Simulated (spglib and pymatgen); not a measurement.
**AlHSO$_{5}$ in C2/c**

Space group C2/c (No. 15); a = 7.157 Å, b = 7.255 Å, c = 7.075 Å, α = γ = 90.00°, β = 119.00°

| atom | site | symmetry | x | y | z |
|---|---|---|---|---|---|
| Al | 4b | -1 | 0.0000 | 0.5000 | 0.0000 |
| H | 4e | 2 | 0.0000 | 0.2806 | 0.2500 |
| S | 4e | 2 | 0.0000 | 0.1309 | 0.7500 |
| O | 8f | 1 | 0.3127 | 0.4920 | 0.1505 |
| O | 8f | 1 | 0.0095 | 0.2490 | 0.5834 |
| O | 4e | 2 | 0.0000 | 0.4152 | 0.2500 |

**Question.** What layers does a cut along (001) meet, and what is the surface unit cell?

**Answer.** Surface mesh 5.096 Å × 5.096 Å, angle 90.8°, area 25.96 Å². The stacking repeats (up to a lateral shift) every 6.188 Å. Layers (atoms within 0.1 Å grouped), per mesh:

```json
[
 {"layer": "1", "height (Å)": "0.00", "atoms": "O", "gap to next (Å)": "0.42"},
 {"layer": "2", "height (Å)": "0.42", "atoms": "O", "gap to next (Å)": "0.52"},
 {"layer": "3", "height (Å)": "0.93", "atoms": "Al", "gap to next (Å)": "0.52"},
 {"layer": "4", "height (Å)": "1.45", "atoms": "O", "gap to next (Å)": "0.42"},
 {"layer": "5", "height (Å)": "1.86", "atoms": "O", "gap to next (Å)": "0.62"},
 {"layer": "6", "height (Å)": "2.48", "atoms": "H O S", "gap to next (Å)": "0.62"},
 {"layer": "7", "height (Å)": "3.09", "atoms": "O", "gap to next (Å)": "0.42"},
 {"layer": "8", "height (Å)": "3.51", "atoms": "O", "gap to next (Å)": "0.52"},
 {"layer": "9", "height (Å)": "4.03", "atoms": "Al", "gap to next (Å)": "0.52"},
 {"layer": "10", "height (Å)": "4.54", "atoms": "O", "gap to next (Å)": "0.42"},
 {"layer": "11", "height (Å)": "4.96", "atoms": "O", "gap to next (Å)": "0.62"},
 {"layer": "12", "height (Å)": "5.57", "atoms": "H O S", "gap to next (Å)": "0.62"}
]
```

Coordinates from mp-1105277 of the Materials Project (computed, not measured). Analysis: spglib and pymatgen, 0.01 Å.
